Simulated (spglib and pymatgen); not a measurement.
**CsHO in Cmc2₁**

Space group Cmc2₁ (No. 36); a = 4.3223 Å, b = 11.3827 Å, c = 4.5043 Å, α = β = γ = 90.00°

| atom | site | symmetry | x | y | z |
|---|---|---|---|---|---|
| Cs | 4a | m.. | 0.0000 | 0.1384 | 0.7367 |
| H | 4a | m.. | 0.0000 | 0.5330 | 0.1076 |
| O | 4a | m.. | 0.0000 | 0.5917 | 0.2654 |

In the conventional cell, repeated periodically, the O atom at (0.0000, 0.5917, 0.2654) of the first cell is removed; no atom relaxes.

Task: Give the symmetry of the changed crystal and its independent sites.

Result: Monoclinic, point group m (order 2, from 4), Pearson symbol mP11. Sites in one of the equivalent settings:

Space group Pm (No. 6); a = 4.504 Å, b = 4.322 Å, c = 11.383 Å, α = β = γ = 90.00°

```csv
atom,site,symmetry,x,y,z
Cs,1b,m,0.2633,0.5000,0.3616
Cs,1a,m,0.7633,0.0000,0.1384
H,1b,m,0.3924,0.5000,0.0330
H,1a,m,0.8924,0.0000,0.4670
O,1b,m,0.2346,0.5000,0.0917
Cs,1a,m,0.2633,0.0000,0.8616
Cs,1b,m,0.7633,0.5000,0.6384
H,1a,m,0.3924,0.0000,0.5330
H,1b,m,0.8924,0.5000,0.9670
O,1a,m,0.2346,0.0000,0.5917
O,1b,m,0.7346,0.5000,0.9083
```

Coordinates from mp-625136 of the Materials Project (computed, not measured). Worked out with spglib and pymatgen to 0.01 Å.
